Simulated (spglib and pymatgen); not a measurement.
**DyGePd in Pmmn**

Space group Pmmn, origin choice 1 (No. 59); a = 4.346 Å, b = 13.899 Å, c = 7.485 Å, α = 90.00°, β = 90.00°, γ = 90.00°

```json
[
 {"atom": "Dy", "site": "4e", "symmetry": "m..", "x": "0.0000", "y": "0.2486", "z": "0.2126"},
 {"atom": "Dy", "site": "2b", "symmetry": "mm2", "x": "0.0000", "y": "0.5000", "z": "0.2909"},
 {"atom": "Dy", "site": "2a", "symmetry": "mm2", "x": "0.0000", "y": "0.0000", "z": "0.2968"},
 {"atom": "Ge", "site": "4e", "symmetry": "m..", "x": "0.0000", "y": "0.1448", "z": "0.5916"},
 {"atom": "Ge", "site": "4e", "symmetry": "m..", "x": "0.5000", "y": "0.0969", "z": "0.0909"},
 {"atom": "Pd", "site": "4e", "symmetry": "m..", "x": "0.5000", "y": "0.3912", "z": "0.0766"},
 {"atom": "Pd", "site": "4e", "symmetry": "m..", "x": "0.0000", "y": "0.3455", "z": "0.5825"}
]
```

Q: What layers does a cut along (100) meet, and what is the surface unit cell?

A: Surface mesh 7.485 Å × 13.899 Å, angle 90.0°, area 104.03 Å². The stacking repeats (up to a lateral shift) every 4.346 Å. Layers (atoms within 0.1 Å grouped), per mesh:

| layer | height (Å) | atoms | gap to next (Å) |
|---|---|---|---|
| 1 | 0.00 | Dy4 Ge4 Pd4 | 2.17 |
| 2 | 2.17 | Dy4 Ge4 Pd4 | 2.17 |

The structure is the DFT-relaxed one (GGA, GGA+U or r2SCAN) of Materials Project entry mp-1190638. (spglib and pymatgen; tolerance 0.01 Å.)
